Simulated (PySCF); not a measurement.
Gas-phase reaction: BCl2NH2 → BCl2 + NH2

Energies from PySCF (xtb for GFN2), thermal terms from the rigid-rotor harmonic-oscillator model, ideal gas at 1 bar. † marks an energy on the PBE0/def2-TZVP geometry and frequencies; other levels use their own. MP2 freezes the core. Open shells (unrestricted): BCl2 (multiplicity 2), NH2 (multiplicity 2); the rest are closed-shell singlets. GFN2 has no spin-polarisation term. B3LYP is the form with VWN-RPA correlation. BCl2NH2: computed as isolated molecules; such fragments, hydroxides, amides, oligomers or adducts are transient or little studied in the gas. MP2 isn't extrapolated to the basis-set limit; its ΔH°(298 K) is 581.4 kJ in def2-SVP and 582.5 kJ in def2-TZVPP. The harmonic model lacks anharmonicity and excited electronic states, which grow with temperature; levels with a mode under 35 cm⁻¹ are left out. Internal rotation in BCl2NH2 is treated as a harmonic vibration of one conformer, which makes the entropy rough.

ΔH° and ΔS° at 298 K: B3LYP/def2-TZVP† 541 kJ, 171 J/K; BLYP/def2-TZVP† 529 kJ, 171 J/K; GFN2-xTB 638 kJ, 167 J/K; M06-2X/def2-TZVP† 570 kJ, 171 J/K; MP2/def2-SVP† 581 kJ, 171 J/K; ωB97M-V/def2-TZVP† 578 kJ, 171 J/K.

Task: With the heat capacities included, give log10 K (1 bar) at 500, 800, 1200, 1400, 1800 K from B3LYP/def2-TZVP†, BLYP/def2-TZVP†, GFN2-xTB, M06-2X/def2-TZVP†, MP2/def2-SVP†, ωB97M-V/def2-TZVP†.

Result: 
| T (K) | B3LYP/def2-TZVP† | BLYP/def2-TZVP† | GFN2-xTB | M06-2X/def2-TZVP† | MP2/def2-SVP† | ωB97M-V/def2-TZVP† |
|---|---|---|---|---|---|---|
| 500 | -47.6 | -46.3 | -57.9 | -50.6 | -51.8 | -51.4 |
| 800 | -26.4 | -25.6 | -32.9 | -28.3 | -29.0 | -28.8 |
| 1200 | -14.7 | -14.2 | -19.1 | -16.0 | -16.5 | -16.3 |
| 1400 | -11.4 | -10.9 | -15.2 | -12.5 | -12.9 | -12.8 |
| 1800 | -7.0 | -6.6 | -10.0 | -7.8 | -8.2 | -8.1 |
